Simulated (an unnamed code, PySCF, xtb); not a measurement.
Gas-phase reaction in SMILES: C#CB([CH2-])C → [C-]#CB(C)C
Structures are relaxed separately at B3LYP-D3(BJ)/def2-TZVP in the unnamed code, one conformer each, not searched for the lowest. Frequencies are from the unnamed code or PySCF.

Quantity: isomerisation energy (enthalpy at 298 K, with B3LYP-D3(BJ) rigid-rotor harmonic-oscillator terms), in eV. Cores are frozen in the correlated levels unless marked. Spin-orbit coupling is left out. Non-relativistic. Anions need diffuse functions: aug- sets have them; def2-D sets add few; the other sets have none. CBS marks a two-point X^-3 extrapolation of the correlation energy; Hartree-Fock from the larger set.

```csv
level,program,isomerisation energy (eV)
GFN1-xTB,xtb,1.28
HF/6-31G*,unnamed code,-0.02
```

Estimate the value at CCSD(T)/CBS(aug-cc-pVTZ,aug-cc-pVQZ) as computed with the unnamed code.

0.36 eV
